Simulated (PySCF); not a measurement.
Computed properties of Si(H)2(OH)(OMe) (CH₆O₂Si), SMILES CO[SiH2]O

CH6O2Si, SMILES O([SiH2]O)C. Geometry optimised at B3LYP-D3(BJ)/def2-SVP. Other conformers were not sampled. All values are computed for the isolated molecule unless a solvent is named; none is compared with measurement here.

**Structure.** All 24 harmonic modes at B3LYP-D3(BJ)/def2-SVP (PySCF) are real, so it is a minimum. With heavy atoms numbered as in [SiH2:1]([OH:2])[O:3][CH3:4], the shortest bond between them is O3–C4 at 1.407 Å and the longest Si1–O3 at 1.662 Å.

**Vibrations.** The strongest infrared lines (harmonic, unscaled, degenerate partners summed) lie at 971 cm⁻¹ (374 km/mol, H 71 %, Si 23 %), 1157 cm⁻¹ (174 km/mol, O 35 %, H 32 %, C 31 %), 2188 cm⁻¹ (164 km/mol, H 97 %). The softest mode is at 43 cm⁻¹ and the zero-point energy is 46.0 kcal/mol.

**Electronic structure.** PBE0/def2-TZVP (PySCF) places the frontier levels at -8.14 and 0.52 eV, a gap of 8.66 eV, and gives a dipole moment of 1.87 D and a mean polarisability of 44.6 bohr³.

**Excitations.** TDA-M06-2X/def2-SVPD (PySCF) has S1 at 7.55 eV (164 nm, f = 0.005, weak); the most intense of the 10 singlets computed lies at 9.29 eV (f = 0.08). T1 (TDA) is at 7.30 eV, 0.25 eV under S1. No vertical singlet excitation falls in the visible range (under 3.1 eV).

**NMR.** GIAO shifts at HF/pcSseg-1 (PySCF) (non-relativistic, atoms alike by connectivity averaged): ¹³C at 49.1 ppm against TMS; ¹H from 2.3 to 4.4 ppm against TMS; ²⁹Si at -31.6 ppm against TMS.
